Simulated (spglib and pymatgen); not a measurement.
**Er₂(Ga₃Co)₃ structure problem**

```cif
data_Co12Er8Ga36
_chemical_formula_sum 'Er8 Ga36 Co12'
_space_group_name_H-M_alt 'Cmcm'
_space_group_IT_number 63
_space_group_name_Hall '-C 2c 2'
_cell_length_a 12.53065
_cell_length_b 7.27368
_cell_length_c 9.30752
_cell_angle_alpha 90.000
_cell_angle_beta 90.000
_cell_angle_gamma 90.000
loop_
_atom_site_label
_atom_site_type_symbol
_atom_site_symmetry_multiplicity
_atom_site_Wyckoff_symbol
_atom_site_fract_x
_atom_site_fract_y
_atom_site_fract_z
_atom_site_occupancy
Er1 Er 8 g 0.16420 0.33292 0.25000 1
Ga1 Ga 8 g 0.10663 0.05712 0.75000 1
Ga2 Ga 4 c 0.00000 0.62225 0.25000 1
Ga3 Ga 8 f 0.00000 0.16566 0.05863 1
Ga4 Ga 16 h 0.33325 0.16762 0.07152 1
Co1 Co 8 e 0.17103 0.00000 0.00000 1
Co2 Co 4 b 0.00000 0.50000 0.00000 1
```

### Question
Compute the powder pattern for Cu Kα radiation (λ = 1.54184 Å).

### Answer
Simulated powder pattern, Cu Kα, λ = 1.54184 Å (kinematic, ideal powder, no thermal factors, no anomalous dispersion; the 30 strongest lines at most, above 1 %, up to 2θ = 90°):

```json
[
 {"2θ (°)": "26.31", "d (Å)": "3.387", "I/Imax (%)": "6.8", "hkl": "(021)"},
 {"2θ (°)": "26.40", "d (Å)": "3.376", "I/Imax (%)": "15", "hkl": "(311)"},
 {"2θ (°)": "28.49", "d (Å)": "3.133", "I/Imax (%)": "6.2", "hkl": "(400)"},
 {"2θ (°)": "29.99", "d (Å)": "2.980", "I/Imax (%)": "13", "hkl": "(221)"},
 {"2θ (°)": "34.51", "d (Å)": "2.599", "I/Imax (%)": "11", "hkl": "(402)"},
 {"2θ (°)": "37.79", "d (Å)": "2.380", "I/Imax (%)": "8.3", "hkl": "(130)"},
 {"2θ (°)": "37.97", "d (Å)": "2.369", "I/Imax (%)": "6.5", "hkl": "(510)"},
 {"2θ (°)": "38.13", "d (Å)": "2.360", "I/Imax (%)": "49", "hkl": "(023)"},
 {"2θ (°)": "38.19", "d (Å)": "2.356", "I/Imax (%)": "100", "hkl": "(313)"},
 {"2θ (°)": "38.70", "d (Å)": "2.327", "I/Imax (%)": "25", "hkl": "(004)"},
 {"2θ (°)": "39.17", "d (Å)": "2.300", "I/Imax (%)": "19", "hkl": "(421)"},
 {"2θ (°)": "40.86", "d (Å)": "2.209", "I/Imax (%)": "7.0", "hkl": "(223)"},
 {"2θ (°)": "42.66", "d (Å)": "2.119", "I/Imax (%)": "14", "hkl": "(132)"},
 {"2θ (°)": "42.83", "d (Å)": "2.112", "I/Imax (%)": "12", "hkl": "(512)"},
 {"2θ (°)": "43.14", "d (Å)": "2.097", "I/Imax (%)": "67", "hkl": "(330)"},
 {"2θ (°)": "43.32", "d (Å)": "2.088", "I/Imax (%)": "33", "hkl": "(600)"},
 {"2θ (°)": "48.28", "d (Å)": "1.885", "I/Imax (%)": "12", "hkl": "(423)"},
 {"2θ (°)": "58.87", "d (Å)": "1.569", "I/Imax (%)": "8.0", "hkl": "(043)"},
 {"2θ (°)": "59.06", "d (Å)": "1.564", "I/Imax (%)": "16", "hkl": "(623)"},
 {"2θ (°)": "59.33", "d (Å)": "1.558", "I/Imax (%)": "12", "hkl": "(334)"},
 {"2θ (°)": "59.47", "d (Å)": "1.554", "I/Imax (%)": "5.8", "hkl": "(604)"},
 {"2θ (°)": "59.60", "d (Å)": "1.551", "I/Imax (%)": "7.7", "hkl": "(006)"},
 {"2θ (°)": "63.51", "d (Å)": "1.465", "I/Imax (%)": "5.7", "hkl": "(425)"},
 {"2θ (°)": "65.45", "d (Å)": "1.426", "I/Imax (%)": "7.2", "hkl": "(316)"},
 {"2θ (°)": "75.72", "d (Å)": "1.256", "I/Imax (%)": "16", "hkl": "(353)"},
 {"2θ (°)": "75.85", "d (Å)": "1.254", "I/Imax (%)": "16", "hkl": "(643)"},
 {"2θ (°)": "76.06", "d (Å)": "1.251", "I/Imax (%)": "16", "hkl": "(913)"},
 {"2θ (°)": "76.37", "d (Å)": "1.247", "I/Imax (%)": "6.8", "hkl": "(336)"},
 {"2θ (°)": "79.36", "d (Å)": "1.207", "I/Imax (%)": "8.4", "hkl": "(930)"},
 {"2θ (°)": "81.74", "d (Å)": "1.178", "I/Imax (%)": "7.8", "hkl": "(626)"}
]
```

The structure is the DFT-relaxed one (GGA, GGA+U or r2SCAN) of Materials Project entry mp-866685. By spglib and pymatgen, symprec 0.01 Å.
